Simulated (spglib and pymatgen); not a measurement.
```cif
data_HfO3Pb
_chemical_formula_sum 'Hf1 Pb1 O3'
_space_group_name_H-M_alt 'Pm-3m'
_space_group_IT_number 221
_space_group_name_Hall '-P 4 2 3'
_cell_length_a 4.15548
_cell_length_b 4.15548
_cell_length_c 4.15548
_cell_angle_alpha 90.000
_cell_angle_beta 90.000
_cell_angle_gamma 90.000
loop_
_atom_site_label
_atom_site_type_symbol
_atom_site_symmetry_multiplicity
_atom_site_Wyckoff_symbol
_atom_site_fract_x
_atom_site_fract_y
_atom_site_fract_z
_atom_site_occupancy
Hf1 Hf 1 b 0.50000 0.50000 0.50000 1
Pb1 Pb 1 a 0.00000 0.00000 0.00000 1
O1 O 3 c 0.00000 0.50000 0.50000 1
```

Q: With the formal charges Hf +4, Pb +2, O -2, give the electrostatic site potentials and the Ewald energy per formula unit.

A: Ewald energy -171.56 eV per HfPbO3 (-16553 kJ/mol). Potentials: Hf (1b) -42.89 V, Pb (1a) -18.67 V, O (3c) 22.37 V (zero of potential: the cell average). This is the point-charge term alone, without repulsion, polarisation or covalency.

The structure is the DFT-relaxed one (GGA, GGA+U or r2SCAN) of Materials Project entry mp-22535. Analysis: spglib and pymatgen, 0.01 Å.
